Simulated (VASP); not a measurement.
# AlSe: G0W0 gap of a sheet against vacuum

Wanted: the quasiparticle gap of a sheet of AlSe, and how far the repeats disturb it.

Calculated with VASP 6.6.1; PBE; plane waves and PAW (Al, Se), in the first sound run; inputs show where later runs differ.

This is a report of a sequence of runs, with most program output left out.

## 1. The starting structure

The cell holds 4 atoms: 2 Al and 2 Se. Its edges and angles: a = 3.674 Å, b = 3.674 Å, c = 12.000 Å, α = 90.0°, β = 90.0°, γ = 120.0°. Vacuum lies along c.

Coordinates:

```xyz
4
Lattice="3.6741 0.0000 0.0000 -1.8371 3.1819 0.0000 0.0000 0.0000 12.0000" Properties=species:S:1:pos:R:3
Al    0.0000    2.1213    7.2100
Al    0.0000    2.1213    4.7900
Se    1.8371    1.0606    8.1867
Se    1.8371    1.0606    3.8133
```

## 2. Relaxation

The atoms are relaxed first inside the given cell, which is kept (ISIF = 2), since band edges depend on the positions.

File INCAR:

```
SYSTEM = AlSe
PREC = Accurate
ENCUT = 400
EDIFF = 1E-06
NELM = 100
ISMEAR = 0
SIGMA = 0.05
LREAL = .FALSE.
ALGO = Normal
GGA = PE
NBANDS = 15
LWAVE = .FALSE.
LCHARG = .FALSE.
KPAR = 4
IBRION = 2
NSW = 60
ISIF = 2
EDIFFG = -0.01
```

File POSCAR:

```
AlSe
1.0
    3.6741320000      0.0000000000      0.0000000000
   -1.8370660000      3.1818916489      0.0000000000
    0.0000000000      0.0000000000     12.0000000000
Al Se
2 2
Direct
    0.3333333333      0.6666666667      0.6008333333
    0.3333333333      0.6666666667      0.3991666667
    0.6666666667      0.3333333333      0.6822223333
    0.6666666667      0.3333333333      0.3177776667
```

File KPOINTS:

```
Automatic mesh
0
Gamma
6 6 1
0 0 0
```

Potentials, in the order of the species: Al and Se (PBE family, release 64).

Launch:

```console
$ mpirun -np 8 vasp_std
```

It took 15 s on 8 MPI ranks of Intel Xeon 6975P-C (Granite Rapids), shared host; peak memory 1.6 GiB.

The run keeps the 12 symmetry operations of its start, so it cannot find a distortion of lower symmetry.

The steps of the relaxation:

| step | energy less that of the first step (eV) | largest force (eV/Å) |
| --- | --- | --- |
| 1 | 0.0000 | 2.0531 |
| 2 | -0.2929 | 0.9989 |
| 3 | -0.3203 | 1.7077 |
| 4 | -0.5245 | 0.8019 |
| 5 | -0.5964 | 0.1461 |
| 6 | -0.5974 | 0.1525 |
| 7 | -0.5974 | 0.1696 |
| 8 | -0.5987 | 0.0479 |
| 9 | -0.5989 | 0.0210 |
| 10 | -0.5989 | 0.0239 |
| 11 | -0.5989 | 0.0160 |
| 12 | -0.5990 | 0.0007 |

The atoms that moved most (Å):

| atom | dx | dy | dz | length |
| --- | --- | --- | --- | --- |
| Se3 | 0.000 | 0.000 | 0.321 | 0.321 |
| Se4 | 0.000 | 0.000 | -0.321 | 0.321 |
| Al1 | 0.000 | 0.000 | 0.085 | 0.085 |
| Al2 | 0.000 | 0.000 | -0.085 | 0.085 |

The relaxed structure:

```xyz
4
Lattice="3.6741 0.0000 0.0000 -1.8371 3.1819 0.0000 0.0000 0.0000 12.0000" Properties=species:S:1:pos:R:3
Al    0.0000    2.1213    7.2953
Al    0.0000    2.1213    4.7047
Se    1.8371    1.0606    8.5074
Se    1.8371    1.0606    3.4926
```

Numbers from this step:

- free energy (TOTEN): -17.31 eV
- Fermi energy: 0.3672 eV

At PBE, with these data sets, the largest force is down to 7.1e-4 eV/Å. The lattice constant was typed and isn't relaxed: the sheet is compressed, by 2.8 N/m.

## 3. Ground state

This step: PBE; plane waves and PAW (Al_GW, Se_GW) (VASP 6.6.1).

The orbitals come from a self-consistent PBE run with a tight EDIFF and a narrow smearing. KPOINTS_OPT adds the bands along a path, which shows whether the mesh holds the band edges.

File INCAR:

```
SYSTEM = AlSe
PREC = Accurate
ENCUT = 300
EDIFF = 1E-08
NELM = 100
ISMEAR = 0
SIGMA = 0.01
LREAL = .FALSE.
ALGO = Normal
GGA = PE
NBANDS = 15
LORBIT = 11
LWAVE = .TRUE.
LCHARG = .FALSE.
KPAR = 8
```

File POSCAR:

```
AlSe
1.0
    3.6741320000      0.0000000000      0.0000000000
   -1.8370660000      3.1818916489      0.0000000000
    0.0000000000      0.0000000000     12.0000000000
Al Se
2 2
Direct
    0.3333333333      0.6666666667      0.6079443102
    0.3333333333      0.6666666667      0.3920556898
    0.6666666667      0.3333333333      0.7089469542
    0.6666666667      0.3333333333      0.2910530458
```

File KPOINTS:

```
Automatic mesh
0
Gamma
9 9 1
0 0 0
```

File KPOINTS_OPT:

```
Line mode
12
Line-mode
Reciprocal
  0.00000000   0.00000000   0.00000000 GAMMA
  0.50000000   0.00000000   0.00000000 M

  0.50000000   0.00000000   0.00000000 M
  0.33333333   0.33333333   0.00000000 K

  0.33333333   0.33333333   0.00000000 K
  0.00000000   0.00000000   0.00000000 GAMMA

  0.00000000   0.00000000   0.00000000 GAMMA
  0.00000000   0.00000000   0.50000000 A

  0.00000000   0.00000000   0.50000000 A
  0.50000000   0.00000000   0.50000000 L

  0.50000000   0.00000000   0.50000000 L
  0.33333333   0.33333333   0.50000000 H

  0.33333333   0.33333333   0.50000000 H
  0.00000000   0.00000000   0.50000000 A

  0.50000000   0.00000000   0.50000000 L
  0.50000000   0.00000000   0.00000000 M

  0.33333333   0.33333333   0.00000000 K
  0.33333333   0.33333333   0.50000000 H
```

The projector-augmented-wave data sets are Al_GW and Se_GW (PBE family, release 64).

Launch:

```console
$ mpirun -np 8 vasp_std
```

It took 12 s on 8 MPI ranks; peak memory 1.6 GiB; 89 s of CPU time.

This step gave:

```
free energy (TOTEN)               : -17.34 eV
Fermi energy                      : -0.0531 eV
least gap on mesh and path        : 2.072 eV
least direct gap on mesh and path : 2.726 eV
```

The highest empty bands on the path are converged less tightly, to about 0.1 eV. The electronic bands at the labelled points (eV, zero at the valence-band top; v1 is the highest filled band, c1 the lowest empty one):

| point | v4 | v3 | v2 | v1 | c1 | c2 | c3 | c4 |
| --- | --- | --- | --- | --- | --- | --- | --- | --- |
| Γ | -0.38 | -0.32 | -0.32 | -0.24 | 3.39 | 4.07 | 5.31 | 5.53 |
| 0.45 of the way | -2.24 | -1.00 | -0.92 | -0.03 | 3.38 | 4.28 | 5.36 | 5.37 |
| M | -1.66 | -1.62 | -1.51 | -0.92 | 2.14 | 3.38 | 3.92 | 4.35 |
| 0.55 of the way | -2.75 | -2.21 | -1.50 | -0.83 | 2.37 | 3.98 | 4.43 | 5.28 |
| K | -3.56 | -2.02 | -1.40 | -0.85 | 2.07 | 4.22 | 4.33 | 5.23 |
| 0.45 of the way | -2.06 | -2.03 | -1.84 | -0.08 | 3.36 | 4.44 | 4.76 | 5.72 |
| Γ | -0.38 | -0.32 | -0.32 | -0.24 | 3.39 | 4.07 | 5.31 | 5.53 |
| 0.45 of the way | -0.38 | -0.32 | -0.32 | -0.22 | 3.33 | 4.08 | 5.24 | 5.53 |
| A | -0.38 | -0.32 | -0.32 | -0.20 | 3.25 | 4.09 | 5.18 | 5.53 |
| 0.45 of the way | -2.25 | -1.00 | -0.92 | -0.01 | 3.41 | 4.21 | 5.26 | 5.51 |
| L | -1.66 | -1.62 | -1.51 | -0.92 | 2.15 | 3.37 | 3.90 | 4.36 |
| 0.55 of the way | -2.75 | -2.21 | -1.51 | -0.83 | 2.38 | 3.96 | 4.45 | 5.27 |
| H | -3.56 | -2.01 | -1.41 | -0.85 | 2.07 | 4.24 | 4.32 | 5.21 |
| 0.45 of the way | -2.07 | -2.03 | -1.84 | -0.07 | 3.38 | 4.54 | 4.75 | 5.67 |
| A | -0.38 | -0.32 | -0.32 | -0.20 | 3.25 | 4.09 | 5.18 | 5.53 |
| jump to L | -1.66 | -1.62 | -1.51 | -0.92 | 2.15 | 3.37 | 3.90 | 4.36 |
| 0.45 of the way | -1.66 | -1.62 | -1.51 | -0.92 | 2.14 | 3.37 | 3.91 | 4.36 |
| M | -1.66 | -1.62 | -1.51 | -0.92 | 2.14 | 3.38 | 3.92 | 4.35 |
| jump to K | -3.56 | -2.02 | -1.40 | -0.85 | 2.07 | 4.22 | 4.33 | 5.23 |
| 0.55 of the way | -3.56 | -2.01 | -1.41 | -0.85 | 2.07 | 4.23 | 4.32 | 5.22 |
| H | -3.56 | -2.01 | -1.41 | -0.85 | 2.07 | 4.24 | 4.32 | 5.21 |

The cell has a gap of 2.07 eV on mesh and path; the in-plane stress times the cell height is +2.6 N/m (compression positive), so the typed lattice constant isn't this level's equilibrium. Spin-orbit coupling is left out, which can shift or reorder these edges.

## 4. Empty bands, box 12 Å

The next step needs empty bands that the ground-state run didn't converge, so the Hamiltonian is diagonalised exactly for NBANDS bands, in a single step. LOPTICS writes the k-derivatives of the orbitals (WAVEDER), which give the long-wavelength limit of the screening.

File INCAR:

```
SYSTEM = AlSe
PREC = Accurate
ENCUT = 300
ISMEAR = 0
SIGMA = 0.01
LREAL = .FALSE.
GGA = PE
NBANDS = 272
ALGO = Exact
NELM = 1
LWAVE = .TRUE.
LCHARG = .FALSE.
LOPTICS = .TRUE.
NEDOS = 1000
CSHIFT = 0.1
```

POSCAR is that of step 3.

KPOINTS is that of step 3.

Launch:

```console
$ mpirun -np 8 vasp_std
```

It took 18 s on 8 MPI ranks; peak memory 2 GiB; 2.3 min of CPU time.

The gap is read on the k-mesh alone, so it is an upper bound where the band edges lie off the mesh.

Numbers from this step:

- gap on the k-mesh: 2.100 eV
- least direct gap on the k-mesh: 2.739 eV

WAVECAR now holds 272 bands for 18 electrons.

## 5. G0W0, box 12 Å, bands in the sums 272

This step: G0W0 on PBE; plane waves and PAW (Al_GW, Se_GW) (VASP 6.6.1).

One pass of GW corrects the levels to first order, with G and W from the starting orbitals.

File INCAR:

```
SYSTEM = AlSe
PREC = Accurate
ENCUT = 300
ISMEAR = 0
SIGMA = 0.01
LREAL = .FALSE.
GGA = PE
NBANDS = 272
ALGO = EVGW0
NELMGW = 1
ENCUTGW = 90
NOMEGA = 48
PRECFOCK = Fast
NBANDSGW = 24
LWAVE = .FALSE.
LCHARG = .FALSE.
```

POSCAR is that of step 4.

KPOINTS is that of step 4.

Launch:

```console
$ mpirun -np 8 vasp_std
```

The job ended after 2.3 min (8 MPI ranks; peak memory 2.5 GiB; 16 min of CPU time).

This step gave:

```
quasiparticle gap on the mesh                 : 3.191 eV
smallest direct quasiparticle gap on the mesh : 3.877 eV
gap of the starting orbitals on the mesh      : 2.100 eV
```

GW takes the gap from 2.100 to 3.191 eV. The mesh misses a band edge: at the starting level the path gave a gap 0.03 eV smaller. The sheet keeps a typed, unrelaxed lattice constant, and the Coulomb interaction between its repeats isn't cut. Spin-orbit coupling is left out. The value holds for 272 bands, ENCUTGW = 90 eV and this mesh, and isn't shown to be converged in them.

## 6. Ground state with more vacuum, box 13.5 Å, height 13.5

This step: PBE; plane waves and PAW (Al_GW, Se_GW) (VASP 6.6.1).

The cell is made 13.5 Å high around the same sheet, and the chain is run again; the band count grows with the volume, so that the sums reach the same energy.

File INCAR:

```
SYSTEM = AlSe
PREC = Accurate
ENCUT = 300
EDIFF = 1E-08
NELM = 100
ISMEAR = 0
SIGMA = 0.01
LREAL = .FALSE.
ALGO = Normal
GGA = PE
NBANDS = 15
LORBIT = 11
LWAVE = .TRUE.
LCHARG = .FALSE.
KPAR = 8
```

File POSCAR:

```
AlSe
1.0
    3.6741320000      0.0000000000      0.0000000000
   -1.8370660000      3.1818916489      0.0000000000
    0.0000000000      0.0000000000     13.5000000000
Al Se
2 2
Direct
    0.3333333333      0.6666666667      0.5959504980
    0.3333333333      0.6666666667      0.4040495020
    0.6666666667      0.3333333333      0.6857306260
    0.6666666667      0.3333333333      0.3142693740
```

KPOINTS is that of step 5.

Launch:

```console
$ mpirun -np 8 vasp_std
```

Run time: 6.6 s. Hardware: 8 MPI ranks; peak memory 1.6 GiB; 38 s of CPU time.

Numbers from this step:

```
free energy (TOTEN)            : -17.33 eV
Fermi energy                   : -0.7096 eV
gap on the k-mesh              : 2.094 eV
least direct gap on the k-mesh : 2.744 eV
```

## 7. Empty bands, box 13.5 Å, height 13.5

The empty bands are made again, for the run that follows.

File INCAR:

```
SYSTEM = AlSe
PREC = Accurate
ENCUT = 300
ISMEAR = 0
SIGMA = 0.01
LREAL = .FALSE.
GGA = PE
NBANDS = 312
ALGO = Exact
NELM = 1
LWAVE = .TRUE.
LCHARG = .FALSE.
LOPTICS = .TRUE.
NEDOS = 1000
CSHIFT = 0.1
```

POSCAR is that of step 6.

KPOINTS is that of step 6.

Launch:

```console
$ mpirun -np 8 vasp_std
```

Elapsed: 25 s, on 8 MPI ranks; peak memory 2.3 GiB; 2.9 min of CPU time.

WAVECAR now holds 312 bands for 18 electrons.

## 8. G0W0, box 13.5 Å, bands in the sums 312, height 13.5

This step: G0W0 on PBE; plane waves and PAW (Al_GW, Se_GW) (VASP 6.6.1).

G0W0 in the taller cell, at the same response cutoff, frequencies and mesh.

File INCAR:

```
SYSTEM = AlSe
PREC = Accurate
ENCUT = 300
ISMEAR = 0
SIGMA = 0.01
LREAL = .FALSE.
GGA = PE
NBANDS = 312
ALGO = EVGW0
NELMGW = 1
ENCUTGW = 90
NOMEGA = 48
PRECFOCK = Fast
NBANDSGW = 24
LWAVE = .FALSE.
LCHARG = .FALSE.
```

POSCAR is that of step 7.

KPOINTS is that of step 7.

Launch:

```console
$ mpirun -np 8 vasp_std
```

Wall time 2.8 min (8 MPI ranks); peak memory 3 GiB.

The gap is now 3.226 eV, +35 meV against the lowest cell. Of the change against the lowest cell, -7 meV is already in the starting gap. The sheet keeps a typed, unrelaxed lattice constant, and the Coulomb interaction between its repeats isn't cut. Spin-orbit coupling is left out.

## 9. Ground state with more vacuum, box 15 Å, height 15

This step: PBE; plane waves and PAW (Al_GW, Se_GW) (VASP 6.6.1).

The cell is made 15 Å high around the same sheet, and the chain is run again; the band count grows with the volume, so that the sums reach the same energy.

File INCAR:

```
SYSTEM = AlSe
PREC = Accurate
ENCUT = 300
EDIFF = 1E-08
NELM = 100
ISMEAR = 0
SIGMA = 0.01
LREAL = .FALSE.
ALGO = Normal
GGA = PE
NBANDS = 15
LORBIT = 11
LWAVE = .TRUE.
LCHARG = .FALSE.
KPAR = 8
```

File POSCAR:

```
AlSe
1.0
    3.6741320000      0.0000000000      0.0000000000
   -1.8370660000      3.1818916489      0.0000000000
    0.0000000000      0.0000000000     15.0000000000
Al Se
2 2
Direct
    0.3333333333      0.6666666667      0.5863554482
    0.3333333333      0.6666666667      0.4136445518
    0.6666666667      0.3333333333      0.6671575634
    0.6666666667      0.3333333333      0.3328424366
```

KPOINTS is that of step 8.

Launch:

```console
$ mpirun -np 8 vasp_std
```

It took 8.4 s on 8 MPI ranks; peak memory 1.8 GiB; 48 s of CPU time.

## 10. Empty bands, box 15 Å, height 15

File INCAR:

```
SYSTEM = AlSe
PREC = Accurate
ENCUT = 300
ISMEAR = 0
SIGMA = 0.01
LREAL = .FALSE.
GGA = PE
NBANDS = 344
ALGO = Exact
NELM = 1
LWAVE = .TRUE.
LCHARG = .FALSE.
LOPTICS = .TRUE.
NEDOS = 1000
CSHIFT = 0.1
```

POSCAR is that of step 9.

KPOINTS is that of step 9.

Launch:

```console
$ mpirun -np 8 vasp_std
```

Run time: 40 s. Hardware: 8 MPI ranks; peak memory 2.4 GiB.

WAVECAR now holds 344 bands for 18 electrons.

## 11. G0W0, box 15 Å, bands in the sums 344, height 15

This step: G0W0 on PBE; plane waves and PAW (Al_GW, Se_GW) (VASP 6.6.1).

File INCAR:

```
SYSTEM = AlSe
PREC = Accurate
ENCUT = 300
ISMEAR = 0
SIGMA = 0.01
LREAL = .FALSE.
GGA = PE
NBANDS = 344
ALGO = EVGW0
NELMGW = 1
ENCUTGW = 90
NOMEGA = 48
PRECFOCK = Fast
NBANDSGW = 24
LWAVE = .FALSE.
LCHARG = .FALSE.
```

POSCAR is that of step 10.

KPOINTS is that of step 10.

Launch:

```console
$ mpirun -np 8 vasp_std
```

The job ended after 3.9 min (8 MPI ranks; peak memory 3.4 GiB).

The gap is now 3.257 eV, +66 meV against the lowest cell. Of the change against the lowest cell, -8 meV is already in the starting gap. The sheet keeps a typed, unrelaxed lattice constant, and the Coulomb interaction between its repeats isn't cut. Spin-orbit coupling is left out.

## 12. Ground state with more vacuum, box 19 Å, height 19

This step: PBE; plane waves and PAW (Al_GW, Se_GW) (VASP 6.6.1).

The cell is made 19 Å high around the same sheet, and the chain is run again; the band count grows with the volume, so that the sums reach the same energy.

File INCAR:

```
SYSTEM = AlSe
PREC = Accurate
ENCUT = 300
EDIFF = 1E-08
NELM = 100
ISMEAR = 0
SIGMA = 0.01
LREAL = .FALSE.
ALGO = Normal
GGA = PE
NBANDS = 15
LORBIT = 11
LWAVE = .TRUE.
LCHARG = .FALSE.
KPAR = 8
```

File POSCAR:

```
AlSe
1.0
    3.6741320000      0.0000000000      0.0000000000
   -1.8370660000      3.1818916489      0.0000000000
    0.0000000000      0.0000000000     19.0000000000
Al Se
2 2
Direct
    0.3333333333      0.6666666667      0.5681753538
    0.3333333333      0.6666666667      0.4318246462
    0.6666666667      0.3333333333      0.6319664974
    0.6666666667      0.3333333333      0.3680335026
```

KPOINTS is that of step 11.

Launch:

```console
$ mpirun -np 8 vasp_std
```

Elapsed: 9.6 s, on 8 MPI ranks; peak memory 2 GiB.

## 13. Empty bands, box 19 Å, height 19

File INCAR:

```
SYSTEM = AlSe
PREC = Accurate
ENCUT = 300
ISMEAR = 0
SIGMA = 0.01
LREAL = .FALSE.
GGA = PE
NBANDS = 432
ALGO = Exact
NELM = 1
LWAVE = .TRUE.
LCHARG = .FALSE.
LOPTICS = .TRUE.
NEDOS = 1000
CSHIFT = 0.1
```

POSCAR is that of step 12.

KPOINTS is that of step 12.

Launch:

```console
$ mpirun -np 8 vasp_std
```

The job ended after 66 s (8 MPI ranks; peak memory 3.4 GiB).

WAVECAR now holds 432 bands for 18 electrons.

## 14. G0W0, box 19 Å, bands in the sums 432, height 19

This step: G0W0 on PBE; plane waves and PAW (Al_GW, Se_GW) (VASP 6.6.1).

File INCAR:

```
SYSTEM = AlSe
PREC = Accurate
ENCUT = 300
ISMEAR = 0
SIGMA = 0.01
LREAL = .FALSE.
GGA = PE
NBANDS = 432
ALGO = EVGW0
NELMGW = 1
ENCUTGW = 90
NOMEGA = 48
PRECFOCK = Fast
NBANDSGW = 24
LWAVE = .FALSE.
LCHARG = .FALSE.
```

POSCAR is that of step 13.

KPOINTS is that of step 13.

Launch:

```console
$ mpirun -np 8 vasp_std
```

Run time: 5.7 min. Hardware: 8 MPI ranks; peak memory 4.6 GiB; 45 min of CPU time.

The gap is now 3.325 eV, +134 meV against the lowest cell. Of the change against the lowest cell, -8 meV is already in the starting gap. The sheet keeps a typed, unrelaxed lattice constant, and the Coulomb interaction between its repeats isn't cut. Spin-orbit coupling is left out.

## 15. Ground state with more vacuum, box 24 Å, height 24

This step: PBE; plane waves and PAW (Al_GW, Se_GW) (VASP 6.6.1).

The cell is made 24 Å high around the same sheet, and the chain is run again; the band count grows with the volume, so that the sums reach the same energy.

File INCAR:

```
SYSTEM = AlSe
PREC = Accurate
ENCUT = 300
EDIFF = 1E-08
NELM = 100
ISMEAR = 0
SIGMA = 0.01
LREAL = .FALSE.
ALGO = Normal
GGA = PE
NBANDS = 15
LORBIT = 11
LWAVE = .TRUE.
LCHARG = .FALSE.
KPAR = 8
```

File POSCAR:

```
AlSe
1.0
    3.6741320000      0.0000000000      0.0000000000
   -1.8370660000      3.1818916489      0.0000000000
    0.0000000000      0.0000000000     24.0000000000
Al Se
2 2
Direct
    0.3333333333      0.6666666667      0.5539721551
    0.3333333333      0.6666666667      0.4460278449
    0.6666666667      0.3333333333      0.6044734771
    0.6666666667      0.3333333333      0.3955265229
```

KPOINTS is that of step 14.

Launch:

```console
$ mpirun -np 8 vasp_std
```

Elapsed: 13 s, on 8 MPI ranks; peak memory 2.3 GiB; 99 s of CPU time.

## 16. Empty bands, box 24 Å, height 24

File INCAR:

```
SYSTEM = AlSe
PREC = Accurate
ENCUT = 300
ISMEAR = 0
SIGMA = 0.01
LREAL = .FALSE.
GGA = PE
NBANDS = 544
ALGO = Exact
NELM = 1
LWAVE = .TRUE.
LCHARG = .FALSE.
LOPTICS = .TRUE.
NEDOS = 1000
CSHIFT = 0.1
```

POSCAR is that of step 15.

KPOINTS is that of step 15.

Launch:

```console
$ mpirun -np 8 vasp_std
```

Run time: 2.2 min. Hardware: 8 MPI ranks; peak memory 4.5 GiB.

WAVECAR now holds 544 bands for 18 electrons.

## 17. G0W0, box 24 Å, bands in the sums 544, height 24

This step: G0W0 on PBE; plane waves and PAW (Al_GW, Se_GW) (VASP 6.6.1).

File INCAR:

```
SYSTEM = AlSe
PREC = Accurate
ENCUT = 300
ISMEAR = 0
SIGMA = 0.01
LREAL = .FALSE.
GGA = PE
NBANDS = 544
ALGO = EVGW0
NELMGW = 1
ENCUTGW = 90
NOMEGA = 48
PRECFOCK = Fast
NBANDSGW = 24
LWAVE = .FALSE.
LCHARG = .FALSE.
```

POSCAR is that of step 16.

KPOINTS is that of step 16.

Launch:

```console
$ mpirun -np 8 vasp_std
```

It took 11 min on 8 MPI ranks; peak memory 6.5 GiB.

The gap is now 3.395 eV, +204 meV against the lowest cell. Of the change against the lowest cell, -8 meV is already in the starting gap. The sheet keeps a typed, unrelaxed lattice constant, and the Coulomb interaction between its repeats isn't cut. Spin-orbit coupling is left out.

## 18. Summary

This step: GW series: G0W0 on PBE; plane waves and PAW (VASP 6.6.1).

Derived from the runs above.

Gaps by cell height:

| cell height (Å) | bands | Kohn-Sham gap at PBE (eV) | quasiparticle gap (eV) | direct quasiparticle gap (eV) | cost (core minutes) |
| --- | --- | --- | --- | --- | --- |
| 12 | 272 | 2.1 | 3.191 | 3.877 | 20.41 |
| 13.5 | 312 | 2.094 | 3.226 | 3.925 | 26.01 |
| 15 | 344 | 2.093 | 3.257 | 3.96 | 36.55 |
| 19 | 432 | 2.092 | 3.325 | 4.029 | 54.01 |
| 24 | 544 | 2.092 | 3.395 | 4.1 | 101.9 |

## 19. Outcome

```yaml
g0w0_on_pbe_272_bands_encutgw_90_ev_nomega_48_mesh_9x9x1: 2.100 → 3.191 eV
```

What this shows: G0W0 gives a quasiparticle gap of 3.191 eV on the mesh in the lowest cell, 1.09 eV over the PBE gap on the same mesh. On mesh and path the starting valence top lies at (0.121, 0.121) and the conduction bottom at (0.333, 0.333), so the starting gap is indirect. The GW mesh misses an edge: at the starting level the gap along the path is 0.03 eV smaller, and with that offset the quasiparticle gap would be about 3.16 eV. From a height of 12 to 24 Å the starting gap changes by -8 meV and the G0W0 gap by +204 meV: the repeated sheets screen one another through the long-range Coulomb interaction, which isn't cut here. A line against one over the height, fitted to all points, misses them by up to 9 meV and gives 3.59 eV at infinite height. Fitted without the tallest cell, the line predicts 3.371 eV for it, against 3.395 eV computed. The in-plane mesh is fixed, and for a sheet its error grows with the height, so the extrapolated value isn't the converged gap of the free sheet. Bands, response cutoff and mesh weren't tested for convergence. Spin-orbit coupling is left out; with Se in the cell it can split or shift band edges, by an amount that depends on which atoms form them and isn't tested here. The in-plane lattice constant was typed and not relaxed; the sheet is compressed, by 2.6 N/m, and the gaps belong to that strained sheet. Not tabulated here, as repeats of values shown or as unfit to read for their mesh, reference level or band range: pressures of a box with vacuum or a charge (ground state, ground state with more vacuum, relaxation); gaps (empty bands, relaxation); eps2 curves (empty bands); eps1 curves and static values (empty bands).

[Lines on the potential files, build, host, timing and source positions are cut from VASP's logs without a mark.]

[Logs are printed without paths, hosts, clocks, repeated set-up lines and the standing remarks that a program may print on its own settings, such as how far it seeks lower states.]

[Hosts, paths, dates, database ids (printed as entryN), source tags and the programs' standing remarks are cut or masked in the printed files.]

[Pressures printed for these runs are not shown converged in the cutoff: they can be off by several GPa and have the wrong sign.]

[In band tables of VASP the shares of atoms and orbitals are scaled to a sum of 1 inside the atoms' spheres.]
